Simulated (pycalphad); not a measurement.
An equivalent pycalphad script:

```python
from pycalphad import Database, equilibrium, calculate, variables as v
import numpy as np
db = Database('COST507.tdb')
comps = ['CU', 'CR', 'VA']
phases = ['BCC_A2', 'FCC_A1', 'LIQUID']
eq = equilibrium(db, comps, phases, {v.X('CR'): 0.634, v.T: np.arange(2400, 499, -40), v.P: 101325, v.N: 1}, output=['HM', 'SM'])
```

CALPHAD calculation (pycalphad, COST 507 light-alloy database (1999)), 1 atm. The data set is of 1999 and partly superseded. Amounts are mole fractions of atoms. Diffusion is slow at the low end, where real alloys seldom reach equilibrium.

Results at three of the temperatures:

```
T = 1840.00 K, P = 101325 Pa, N = 1 mol of atoms
G = -102367 J/mol, H = 68513 J/mol, S = 92.87 J/(mol K)  (SER reference)
chemical potentials (J/mol): Cu -116853, Cr -94005
phase             fraction      x(Cu)      x(Cr)
LIQUID              0.6977     0.5245     0.4755
BCC_A2              0.3023   1.15e-06     1.0000
```

```
T = 1000.00 K, P = 101325 Pa, N = 1 mol of atoms
G = -40220 J/mol, H = 19204 J/mol, S = 59.42 J/(mol K)  (SER reference)
chemical potentials (J/mol): Cu -46326, Cr -36694
phase             fraction      x(Cu)      x(Cr)
BCC_A2              0.6339   2.56e-11     1.0000
FCC_A1              0.3661     0.9996   0.000396
```

```
T = 560.00 K, P = 101325 Pa, N = 1 mol of atoms
G = -17422 J/mol, H = 6660 J/mol, S = 43.01 J/(mol K)  (SER reference)
chemical potentials (J/mol): Cu -20861, Cr -15437
phase             fraction      x(Cu)      x(Cr)
BCC_A2              0.6340      1e-14     1.0000
FCC_A1              0.3660     1.0000   4.79e-08
```

Changes of the phase set, refined by bisection:

| T (°C) | phases above | phases below |
|---|---|---|
| 1628.5 | liquid | bcc + liquid |
| 1072 ± 5 | bcc + liquid | bcc + fcc |

FCC_A1 is fcc; BCC_A2 is bcc.
